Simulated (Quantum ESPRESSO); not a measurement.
# Quick settings and what they miss: CrCl2 (P1, 6 atoms in the cell)

Self-consistent single point.

```xyz
6
Lattice="6.1653 0.0000 0.0000 0.0000 6.9298 0.0000 0.0000 0.0000 3.4890" Properties=species:S:1:pos:R:3 pbc="T T T"
Cr     3.0705     3.4759     1.7428
Cr     0.0103    -0.0055    -0.0131
Cl     4.8445     0.9443     1.7567
Cl     1.3230     5.9784     1.7574
Cl     1.7741     2.4898    -0.0060
Cl     4.3909     4.4416    -0.0044
```
Moments meant for the start (each program seeds them in its own way; μB, in the order of the atoms Cr Cr Cl Cl Cl Cl): 3.0 3.0 0.0 0.0 0.0 0.0.

Method: LDA (PZ), GBRV 1.5 ultrasoft (LDA) pseudopotentials (plane waves; Quantum ESPRESSO).

Base settings: ecutwfc = 50 Ry; ecutrho = 400 Ry; occupations = smearing; smearing = fermi-dirac; degauss = 0.000734986 Ry; nspin = 2; potentials = {Cr: cr_lda_v1.5.uspp.F.UPF, Cl: cl_lda_v1.4.uspp.F.UPF}; K_POINTS = automatic 3 2 4 0 0 0; conv_thr = 1e-10 Ry; mixing_beta = 0.3.

Tight run (finer mesh or higher cutoff; not a proven limit): ecutwfc: 50 Ry → 70 Ry; ecutrho: 400 Ry → 560 Ry; conv_thr: 1e-10 Ry → 7.3e-11 Ry; K_POINTS: automatic 3 2 4 0 0 0 → automatic 5 3 6 0 0 0. It gave top of the valence band (on the code's own zero) 4.66 eV; gap on the k-point mesh 0.66 eV; pressure -5.00 GPa; largest force (vector length) 0.482 eV/Å; size of the cell's spin moment 8.00 μB; site moments (μB, in the program's spheres or projections) Cr 3.35, Cr 3.34, Cl 0.00, Cl 0.00, Cl 0.00, Cl 0.00.

Quick runs, as changes from the base:
- A: the base itself
- B: ecutwfc: 50 Ry → 39 Ry; ecutrho: 400 Ry → 312 Ry; conv_thr: 1e-10 Ry → 7.3e-06 Ry; pseudopotentials: {Cr: cr_lda_v1.5.uspp.F.UPF, Cl: cl_lda_v1.4.uspp.F.UPF} → {Cr: cr_pbe_v1.5.uspp.F.UPF, Cl: Cl.pbe-n-rrkjus_psl.1.0.0.UPF}; K_POINTS: automatic 3 2 4 0 0 0 → automatic 1 1 1 0 0 0; input_dft: default → pbesol [PBEsol]

† marks runs with another functional, U, potentials or spin treatment: their distance from the tight run is not a convergence error alone.

The count of work is k-points × plane waves × bands × iterations; it is no time. Core times come from one kind of shared machine and are given to one figure; runs under 30 s give none.

The starting cell comes from a database of computed structures (which also holds hypothetical and non-ambient phases and stackings), without a prior relaxation at this level. Its atoms were displaced at random from the sites of space group no. 58. The magnetic order is the one reached from the typed start; others were not searched systematically. In the base run, with a pressure of about -5 GPa the cell is away from its equilibrium volume at this level.

```tsv
run	largest miss in a force vector (eV/Å)	count of work / tight	core time / tight (rough)
A	0.002	0.18	0.2
B†	0.924	0.0055	0.04
```

The base run finds a smaller gap than the tight one, whose mesh may miss a band edge.

Left out of this page: 4 runs of the series outside the window shown, repeating another row's setting, or not comparable.
